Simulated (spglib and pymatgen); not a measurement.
Simulated powder pattern, Co Kα, λ = 1.79026 Å (kinematic, ideal powder, no thermal factors, no anomalous dispersion; the 14 strongest lines at most, above 1 %, up to 2θ = 90°):

```tsv
2θ (°)	I/Imax (%)
17.52	77
28.81	11
33.92	72
41.19	100
51.04	2.6
54.39	46
59.67	92
62.71	12
70.44	8.5
75.08	18
77.82	9.8
82.32	2.9
84.99	13
89.43	14
```

Task: Which structure gives this pattern?
(A) Cr5InS8, Cm (No. 8), a = 18.0390 Å, b = 3.4745 Å, c = 8.6860 Å, α = γ = 90.00°, β = 105.35°
(B) Mg(CrS2)2, Fd-3m, origin choice 1 (No. 227), a = b = c = 10.1779 Å, α = β = γ = 90.00°
(C) KCr5S8, C2/m (No. 12), a = 17.9809 Å, b = 3.4935 Å, c = 8.7044 Å, α = γ = 90.00°, β = 105.45°
(D) CrAuS2, R-3m, hexagonal axes (No. 166), a = b = 3.5412 Å, c = 21.3241 Å, α = β = 90.00°, γ = 120.00°

Result: B, Mg(CrS2)2, Fd-3m, origin choice 1 (No. 227), a = b = c = 10.1779 Å, α = β = γ = 90.00°

Other candidates: CrAuS2, DFT-relaxed, Materials Project mp-7113; KCr5S8, DFT-relaxed, Materials Project mp-12178; Cr5InS8, DFT-relaxed, Materials Project mp-1226160.

The structure is the DFT-relaxed one (GGA, GGA+U or r2SCAN) of Materials Project entry mp-1400392. Analysis: spglib and pymatgen, 0.01 Å.
